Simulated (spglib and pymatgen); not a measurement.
# RbLu(WO4)2: one structure

```cif
data_LuO8RbW2
_chemical_formula_sum 'Rb1 Lu1 W2 O8'
_space_group_name_H-M_alt 'P-3m1'
_space_group_IT_number 164
_space_group_name_Hall '-P 3 2"'
_cell_length_a 6.05000
_cell_length_b 6.05000
_cell_length_c 8.01571
_cell_angle_alpha 90.000
_cell_angle_beta 90.000
_cell_angle_gamma 120.000
loop_
_atom_site_label
_atom_site_type_symbol
_atom_site_symmetry_multiplicity
_atom_site_Wyckoff_symbol
_atom_site_fract_x
_atom_site_fract_y
_atom_site_fract_z
_atom_site_occupancy
Rb1 Rb 1 a 0.00000 0.00000 0.00000 1
Lu1 Lu 1 b 0.00000 0.00000 0.50000 1
W1 W 2 d 0.33333 0.66667 0.26605 1
O1 O 6 i 0.16763 0.33526 0.33704 1
O2 O 2 d 0.33333 0.66667 0.04479 1
```

With the formal charges Rb +1, Lu +3, W +6, O -2, give the electrostatic site potentials and the Ewald energy per formula unit.

Ewald energy -608.83 eV per RbLu(WO4)2 (-58743 kJ/mol). Potentials: Rb (1a) -10.62 V, Lu (1b) -33.87 V, W (2d) -56.78 V, O (6i) 27.02 V, O (2d) 24.95 V (zero of potential: the cell average). This is the point-charge term alone, without repulsion, polarisation or covalency.

Structure: Materials Project mp-1209269, relaxed with DFT. Analysis: spglib and pymatgen, 0.01 Å.
